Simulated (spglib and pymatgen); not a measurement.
TmMg3: one structure

The cell below is in an arbitrary setting: basis, origin, orientation and order of atoms are not standard.

```cif
data_Mg6Tm2
_chemical_formula_sum 'Mg6 Tm2'
_space_group_name_H-M_alt 'P 1'
_space_group_IT_number 1
_cell_length_a 8.37041
_cell_length_b 11.44214
_cell_length_c 6.60612
_cell_angle_alpha 30.000
_cell_angle_beta 142.113
_cell_angle_gamma 133.117
loop_
_space_group_symop_operation_xyz
  'x, y, z'
loop_
_atom_site_label
_atom_site_type_symbol
_atom_site_fract_x
_atom_site_fract_y
_atom_site_fract_z
_atom_site_occupancy
Mg1 Mg 0.46335 0.39033 0.17894 1
Mg2 Mg 0.96335 0.22684 0.67894 1
Mg3 Mg 0.46335 0.89986 0.66941 1
Mg4 Mg 0.96335 0.22684 0.16941 1
Mg5 Mg 0.96335 0.73637 0.65988 1
Mg6 Mg 0.46335 0.89986 0.15988 1
Tm1 Tm 0.46335 0.39668 0.66941 1
Tm2 Tm 0.96335 0.73002 0.16941 1
```

Q: Find the space group, the conventional cell and the occupied Wyckoff positions.

A: Hexagonal, point group 6/mmm, Pearson symbol hP8; the primitive cell holds 8 atoms. Sites, in one of the equivalent choices of origin:

Space group P6₃/mmc (No. 194); a = b = 6.606 Å, c = 5.140 Å, α = β = 90.00°, γ = 120.00°

```
atom  site  symmetry       x       y       z
----  ----  --------  ------  ------  ------
Tm      2d      -6m2  0.6667  0.3333  0.2500
Mg      6h       mm2  0.1635  0.3270  0.2500
```

The structure is the DFT-relaxed one (GGA, GGA+U or r2SCAN) of Materials Project entry mp-971920. Analysis: spglib and pymatgen, 0.01 Å.
